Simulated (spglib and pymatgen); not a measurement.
**BPt₂: a form to analyse**

```
BPt2
1.0
    2.92831     0.00000     0.00000
   -1.46416     2.53599     0.00000
    0.00000     0.00000    10.35722
B Pt
2 4
Direct
  0.66667   0.33333   0.75000
  0.33333   0.66667   0.25000
  0.66667   0.33333   0.38379
  0.33333   0.66667   0.61621
  0.33333   0.66667   0.88379
  0.66667   0.33333   0.11621
```

Task: Compute the reciprocal basis b1, b2, b3 (a_i·b_j = 2π δ_ij).

Result: rows in 1/Å:
```
2.1457  1.2388  0.0000
0.0000  2.4776  0.0000
0.0000  0.0000  0.6066
```

Zone volume 3.225 Å⁻³.

Task: How many irreducible k-points remain of a Γ-centred 18×18×4 mesh, with time reversal?

Result: 111 of 1296.

The structure is the DFT-relaxed one (GGA, GGA+U or r2SCAN) of Materials Project entry mp-1077788. By spglib and pymatgen, symprec 0.01 Å.
